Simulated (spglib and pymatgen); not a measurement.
The cell below is in an arbitrary setting: basis, origin, orientation and order of atoms are not standard.

```yaml
crystal:
  lattice:
    - [0.00000, -4.42704, -4.42704]
    - [0.00000, 0.00000, 8.85407]
    - [-4.42704, -4.42704, 0.00000]
  atoms:
    - { symbol: Ag, position: [0.77400, 0.79581, 0.17040] }
    - { symbol: F, position: [0.77400, 0.52766, 0.17040] }
    - { symbol: F, position: [0.31030, 0.06396, 0.63410] }
    - { symbol: F, position: [0.23770, 0.52766, 0.17040] }
    - { symbol: F, position: [0.23770, 0.52766, 0.70670] }
    - { symbol: F, position: [0.77400, 0.06396, 0.17040] }
    - { symbol: F, position: [0.31030, 0.06396, 0.17040] }
    - { symbol: Mo, position: [0.77400, 0.29581, 0.17040] }
    - { symbol: Rb, position: [0.77400, 0.04581, 0.67040] }
    - { symbol: Rb, position: [0.77400, 0.54581, 0.67040] }
```

What is the symmetry of this crystal? Give space group, standard cell and sites.

Cubic, point group m-3m, Pearson symbol cF40; the primitive cell holds 10 atoms. Sites, in one of the equivalent choices of origin:

Space group Fm-3m (No. 225); a = b = c = 8.854 Å, α = β = γ = 90.00°

| atom | site | symmetry | x | y | z |
|---|---|---|---|---|---|
| Rb | 8c | -43m | 0.2500 | 0.2500 | 0.2500 |
| Ag | 4b | m-3m | 0.5000 | 0.5000 | 0.5000 |
| Mo | 4a | m-3m | 0.0000 | 0.0000 | 0.0000 |
| F | 24e | 4m.m | 0.0000 | 0.0000 | 0.2319 |

The structure is the DFT-relaxed one (GGA, GGA+U or r2SCAN) of Materials Project entry mp-1110784. Analysis: spglib and pymatgen, 0.01 Å.
